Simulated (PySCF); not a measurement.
Gas-phase reaction: 4 Si₂H₅ + 4 O₂ ⇌ 5 H₃SiOH + Si₃O₃

Method: PySCF energies (xtb for GFN2) plus ideal-gas RRHO corrections (1 bar). † marks an energy on the PBE0/def2-TZVP geometry and frequencies; other levels use their own. CCSD(T) freezes the core. 6-31G* has spherical d functions here. Open shells (unrestricted): Si₂H₅ (multiplicity 2), O₂ (multiplicity 3); the rest are closed-shell singlets. GFN2 has no spin-polarisation term. Si₂H₅, H₃SiOH, Si₃O₃: computed as isolated molecules; such fragments, hydroxides, amides, oligomers or adducts are transient or little studied in the gas. CCSD(T) isn't extrapolated to the basis-set limit; its ΔH°(298 K) is -2686.4 kJ in def2-SVP and -3006.6 kJ in def2-TZVPP. The harmonic model lacks anharmonicity and excited electronic states, which grow with temperature; levels with a mode under 35 cm⁻¹ are left out. Internal rotation in Si₂H₅, H₃SiOH is treated as a harmonic vibration of one conformer, which makes the entropy rough. Soft modes under 120 cm⁻¹ make the harmonic entropy rough for Si₃O₃.

ΔH° and ΔS° at 298 K: CCSD(T)/def2-SVP† -2686 kJ, -369 J/K; GFN2-xTB -4190 kJ, -388 J/K; HF/6-31G* -2439 kJ, -370 J/K; M06-2X/def2-TZVP† -3081 kJ, -369 J/K; PBE/def2-SVP -2490 kJ, -375 J/K.

Task: With the heat capacities included, give log10 K (1 bar) at 600, 1200, 1600, 1800, 2500 K from CCSD(T)/def2-SVP†, GFN2-xTB, HF/6-31G*, M06-2X/def2-TZVP†, PBE/def2-SVP.

Result: 
```tsv
T (K)	CCSD(T)/def2-SVP†	GFN2-xTB	HF/6-31G*	M06-2X/def2-TZVP†	PBE/def2-SVP
600	214.3	344.3	192.7	248.7	196.9
1200	97.1	161.7	86.3	114.3	88.3
1600	67.8	116.1	59.7	80.7	61.1
1800	58.0	100.9	50.9	69.5	52.1
2500	36.2	66.8	31.0	44.4	31.8
```
